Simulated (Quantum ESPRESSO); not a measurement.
Field gradients of ScAlCO from the PAW reconstruction of the field gradient on a scalar-relativistic PBE ground state (a modified build of Quantum ESPRESSO, JTH datasets), 22.5 Ha, k-mesh 8×8×3 through Γ:

```
CELL_PARAMETERS angstrom
      3.24091     0.00000     0.00000
     -1.62045     2.80671     0.00000
      0.00000     0.00000    10.17230
ATOMIC_POSITIONS crystal
  Sc 0.66667 0.33333 0.80386
  Sc 0.33333 0.66667 0.30386
  Al 0.00000 0.00000 0.52044
  Al 0.00000 0.00000 0.02044
  C  0.33333 0.66667 0.94225
  C  0.66667 0.33333 0.44225
  O  0.00000 0.00000 0.69676
  O  0.00000 0.00000 0.19676
```
The cell comes from the Materials Project (a computed structure). It is ScAlCO in P6₃mc; whether this form has been observed was not checked. Stability against distortions was not tested. Forces on the atoms reach 0.25 eV/Å at this level. The run has no spin polarisation.

Vzz is the sum of three terms, each taken along its main axis: the smooth valence density, the ions (nucleus and frozen core) with the augmentation charges of all other spheres, and the all-electron minus smooth density in the atom's own sphere. The split hangs on the datasets.  Cores are frozen. Against all-electron runs on small test molecules, this scheme's |Vzz| missed by −11 % on Sc, −7 % on Al, −2 to +6 % on O.

```csv
site,smooth valence density,ions and other spheres,own sphere,Vzz (a.u.)
"Sc (atoms 1, 2)",0.136,-0.135,___,___
"Al (atoms 3, 4)",-0.277,0.268,___,___
"O (atoms 7, 8)",-0.002,0.057,___,___
```

Q: Fill in the missing entries.

A: 
- Sc (atoms 1, 2), own sphere: 0.167
- Sc (atoms 1, 2), Vzz (a.u.): 0.168
- Al (atoms 3, 4), own sphere: -0.013
- Al (atoms 3, 4), Vzz (a.u.): -0.022
- O (atoms 7, 8), own sphere: 0.149
- O (atoms 7, 8), Vzz (a.u.): 0.203
